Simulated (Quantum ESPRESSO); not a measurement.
## RbSO2F: field gradients at the nuclei

```
CELL_PARAMETERS angstrom
      4.88563     0.00000     0.00000
      0.00000     6.03003     0.00000
     -2.26124     0.00000     7.04633
ATOMIC_POSITIONS crystal
  Rb 0.84316 0.75000 0.71523
  Rb 0.15684 0.25000 0.28477
  S  0.60100 0.75000 0.18390
  S  0.39900 0.25000 0.81610
  O  0.66522 0.54700 0.30174
  O  0.33478 0.45300 0.69826
  O  0.33478 0.04700 0.69826
  O  0.66522 0.95300 0.30174
  F  0.79199 0.25000 0.87670
  F  0.20801 0.75000 0.12330
```
The geometry is a computed Materials Project entry, not a measured one. It is RbSO2F in P2₁/m; whether this form has been observed was not checked. Stability against distortions was not tested. Forces on the atoms reach 0.16 eV/Å at this level.

Computed: field gradients by a PBE PAW density (pw.x of a modified build of Quantum ESPRESSO, JTH datasets) with the all-electron reconstruction of Petrilli and co-workers, 22.5 Ha, k-mesh 5×4×3 through Γ.

```
site                  site symmetry  Vzz (a.u.)   η_Q  ∣C_Q∣ (MHz)
--------------------  -------------  ----------  ----  -----------
Rb (atoms 1, 2)                   m      -0.148  0.31  9.61 (⁸⁵Rb)
S (atoms 3, 4)                    m      -2.073  0.72   33.0 (³³S)
O (atoms 5, 6, 7, 8)              1       0.957  0.71   5.76 (¹⁷O)
F (atoms 9, 10)                   m       1.667  0.04            –
```

Quadrupole moments taken as inputs (sizes, barn, from the tables of PySCF and pymatgen): ⁸⁵Rb 0.276, ³³S 0.0678, ¹⁷O 0.0256.

Convention: |Vzz| is the largest principal value, η_Q = (Vxx − Vyy)/Vzz, |C_Q| = |eQVzz/h|. Cores are frozen. Against all-electron runs on small test molecules, this scheme's |Vzz| missed by −3 % on S, −2 to +6 % on O, −6 to +4 % (−29 % in KF) on F. Rb had no test against all-electron runs. Static lattice: thermal averaging is not included.
